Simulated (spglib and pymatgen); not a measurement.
**YbZn in Pm-3m**

Space group Pm-3m (No. 221); a = b = c = 3.612 Å, α = β = γ = 90.00°

```tsv
atom	site	symmetry	x	y	z
Yb	1a	m-3m	0.0000	0.0000	0.0000
Zn	1b	m-3m	0.5000	0.5000	0.5000
```

All Yb atoms are moved by 0.15 Å along [100], the rest is kept.

Task: Give the symmetry of the changed crystal and its independent sites.

Result: Tetragonal, point group 4mm (order 8, from 48), Pearson symbol tP2. Geometry alone; nothing is said of energy. Sites in one of the equivalent settings:

Space group P4mm (No. 99); a = 3.612 Å, b = 3.612 Å, c = 3.612 Å, α = 90.00°, β = 90.00°, γ = 90.00°

```tsv
atom	site	symmetry	x	y	z
Yb	1a	4mm	0.0000	0.0000	0.0415
Zn	1b	4mm	0.5000	0.5000	0.5000
```

Structure: Materials Project mp-1703, relaxed with DFT. Worked out with spglib and pymatgen to 0.01 Å.
